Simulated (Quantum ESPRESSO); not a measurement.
Field gradients of CsRb2InBr6 from PBE PAW (JTH datasets; density from pw.x of a modified build of Quantum ESPRESSO, gradients reconstructed from it by a script). The input of pw.x:

```
&CONTROL
  calculation = 'scf'
  prefix = 'x'
  pseudo_dir = './pseudo'
  outdir = './out'
  tprnfor = .true.
/
&SYSTEM
  ibrav = 0
  nat = 10
  ntyp = 4
  ecutwfc = 40
  ecutrho = 160
  occupations = 'fixed'
  nbnd = 45
/
&ELECTRONS
  conv_thr = 1e-11
/
ATOMIC_SPECIES
Cs 132.905 Cs.GGA_PBE-JTH.UPF
Rb 85.468 Rb.GGA_PBE-JTH.UPF
In 114.818 In.GGA_PBE-JTH.UPF
Br 79.904 Br.GGA_PBE-JTH.UPF
CELL_PARAMETERS angstrom
    0.000000000000     6.091860000000     6.091860000000
    6.091860000000     0.000000000000     6.091860000000
    6.091860000000     6.091860000000     0.000000000000
ATOMIC_POSITIONS crystal
Cs     0.500000000000     0.500000000000     0.500000000000
Rb     0.750000000000     0.750000000000     0.750000000000
Rb     0.250000000000     0.250000000000     0.250000000000
In     0.000000000000    -0.000000000000    -0.000000000000
Br     0.777750000000     0.222250000000     0.222250000000
Br     0.222250000000     0.777750000000     0.777750000000
Br     0.222250000000     0.777750000000     0.222250000000
Br     0.777750000000     0.222250000000     0.777750000000
Br     0.222250000000     0.222250000000     0.777750000000
Br     0.777750000000     0.777750000000     0.222250000000
K_POINTS automatic
3 3 3 0 0 0
```
The cell comes from the Materials Project (a computed structure). It is CsRb2InBr6 in Fm-3m; whether this form has been observed was not checked. Stability against distortions was not tested.

Vzz is the sum of three terms, each taken along its main axis: the smooth valence density, the ions (nucleus and frozen core) with the augmentation charges of all other spheres, and the all-electron minus smooth density in the atom's own sphere. The split hangs on the datasets.  Cores are frozen. Against all-electron runs on small test molecules, this scheme's |Vzz| missed by −5 % on Br.

| site | smooth valence density | ions and other spheres | own sphere | Vzz (a.u.) |
|---|---|---|---|---|
| Br (atoms 5, 6, 7, 8, 9, 10) | -0.109 | 0.173 | (withheld) | (withheld) |

Question: Fill in the missing entries.

Answer: 
- Br (atoms 5, 6, 7, 8, 9, 10), own sphere: 2.407
- Br (atoms 5, 6, 7, 8, 9, 10), Vzz (a.u.): 2.472
